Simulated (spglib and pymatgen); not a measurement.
## TiCr2: one structure

This cell was written in a non-standard basis with a shifted origin.

```
CELL_PARAMETERS angstrom
      4.84101     0.00000     0.00000
     -2.42051     4.19244    15.68384
     -2.42051    -4.19244     0.00000
ATOMIC_POSITIONS crystal
  Cr 0.87395 0.99030 0.29576
  Cr 0.28756 0.74030 0.88215
  Cr 0.87395 0.49030 0.29576
  Cr 0.95117 0.24030 0.70937
  Cr 0.33078 0.61380 0.58593
  Cr 0.28756 0.74030 0.37298
  Cr 0.46034 0.24030 0.21854
  Cr 0.58378 0.86680 0.83893
  Cr 0.46034 0.24030 0.70937
  Cr 0.37395 0.49030 0.29576
  Cr 0.79673 0.74030 0.88215
  Cr 0.41711 0.36680 0.00560
  Cr 0.37395 0.49030 0.79576
  Cr 0.16411 0.11380 0.75260
  Cr 0.87395 0.99030 0.79576
  Cr 0.37395 0.99030 0.79576
  Ti 0.46883 0.08518 0.39064
  Ti 0.69707 0.64676 0.28556
  Ti 0.96883 0.58518 0.89064
  Ti 0.77907 0.39542 0.70088
  Ti 0.86374 0.14676 0.11889
  Ti 0.27907 0.89542 0.20088
  Ti 0.88415 0.83384 0.47264
  Ti 0.05082 0.33384 0.30597
```

Q: What is the symmetry of this crystal? Give space group, standard cell and sites.

A: Hexagonal, point group 6/mmm, Pearson symbol hP24; the primitive cell holds 24 atoms. Sites, in one of the equivalent choices of origin:

Space group P6₃/mmc (No. 194); a = b = 4.8410 Å, c = 15.6838 Å, α = β = 90.00°, γ = 120.00°

| atom | site | symmetry | x | y | z |
|---|---|---|---|---|---|
| Ti | 4f | 3m. | 0.6667 | 0.3333 | 0.1565 |
| Ti | 4e | 3m. | 0.0000 | 0.0000 | 0.0949 |
| Cr | 6g | .2/m. | 0.5000 | 0.5000 | 0.5000 |
| Cr | 6h | mm2 | 0.1636 | 0.3272 | 0.2500 |
| Cr | 4f | 3m. | 0.3333 | 0.6667 | 0.1235 |

Coordinates from mp-568636 of the Materials Project (computed, not measured). Worked out with spglib and pymatgen to 0.01 Å.
